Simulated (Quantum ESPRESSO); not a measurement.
Electric field gradients in P2O5

```yaml
crystal:
  lattice:
    - [9.19159, 0.00000, 0.00000]
    - [0.00000, 4.88999, 0.00000]
    - [0.00000, 0.00000, 7.20676]
  atoms:
    - { symbol: P, position: [0.24540, 0.25000, 0.71472] }
    - { symbol: P, position: [0.75460, 0.75000, 0.28528] }
    - { symbol: P, position: [0.25460, 0.75000, 0.21472] }
    - { symbol: P, position: [0.74540, 0.25000, 0.78528] }
    - { symbol: P, position: [0.40160, 0.25000, 0.35022] }
    - { symbol: P, position: [0.59840, 0.75000, 0.64978] }
    - { symbol: P, position: [0.09840, 0.75000, 0.85022] }
    - { symbol: P, position: [0.90160, 0.25000, 0.14978] }
    - { symbol: O, position: [0.27878, 0.25000, 0.50075] }
    - { symbol: O, position: [0.72122, 0.75000, 0.49925] }
    - { symbol: O, position: [0.22122, 0.75000, 0.00075] }
    - { symbol: O, position: [0.77878, 0.25000, 0.99925] }
    - { symbol: O, position: [0.36450, 0.25000, 0.84456] }
    - { symbol: O, position: [0.63550, 0.75000, 0.15544] }
    - { symbol: O, position: [0.13550, 0.75000, 0.34456] }
    - { symbol: O, position: [0.86450, 0.25000, 0.65544] }
    - { symbol: O, position: [0.55232, 0.25000, 0.41038] }
    - { symbol: O, position: [0.44768, 0.75000, 0.58962] }
    - { symbol: O, position: [0.94768, 0.75000, 0.91038] }
    - { symbol: O, position: [0.05232, 0.25000, 0.08962] }
    - { symbol: O, position: [0.13898, 0.99854, 0.72362] }
    - { symbol: O, position: [0.86102, 0.00146, 0.27638] }
    - { symbol: O, position: [0.36102, 0.00146, 0.22362] }
    - { symbol: O, position: [0.63898, 0.99854, 0.77638] }
    - { symbol: O, position: [0.63898, 0.50146, 0.77638] }
    - { symbol: O, position: [0.36102, 0.49854, 0.22362] }
    - { symbol: O, position: [0.86102, 0.49854, 0.27638] }
    - { symbol: O, position: [0.13898, 0.50146, 0.72362] }
```
The cell comes from the Materials Project (a computed structure). It is P2O5 in Pnma; whether this form has been observed was not checked. Stability against distortions was not tested. Forces on the atoms reach 1.10 eV/Å at this level.

Computed: field gradients by the PAW reconstruction of the field gradient on a scalar-relativistic PBE ground state (a modified build of Quantum ESPRESSO, JTH datasets), 22.5 Ha, k-mesh 3×5×3 through Γ.

```tsv
site	site symmetry	Vzz (a.u.)	η_Q	∣C_Q∣ (MHz)
P1 (atoms 1, 2, 3, 4)	m	-0.729	0.03	–
P2 (atoms 5, 6, 7, 8)	m	-0.797	0.16	–
O1 (atoms 9, 10, 11, 12)	m	1.514	0.21	9.10 (¹⁷O)
O2 (atoms 13, 14, 15, 16)	m	0.691	0.15	4.16 (¹⁷O)
O3 (atoms 17, 18, 19, 20)	m	0.802	0.16	4.83 (¹⁷O)
O4 (atoms 21, 22, 23, 24, 25, 26, …)	1	1.510	0.23	9.08 (¹⁷O)
```

Quadrupole moments taken as inputs (sizes, barn, from the tables of PySCF and pymatgen): ¹⁷O 0.0256.

Convention: |Vzz| is the largest principal value, η_Q = (Vxx − Vyy)/Vzz, |C_Q| = |eQVzz/h|. Cores are frozen. Against all-electron runs on small test molecules, this scheme's |Vzz| missed by −2 to +6 % on O. P had no test against all-electron runs.
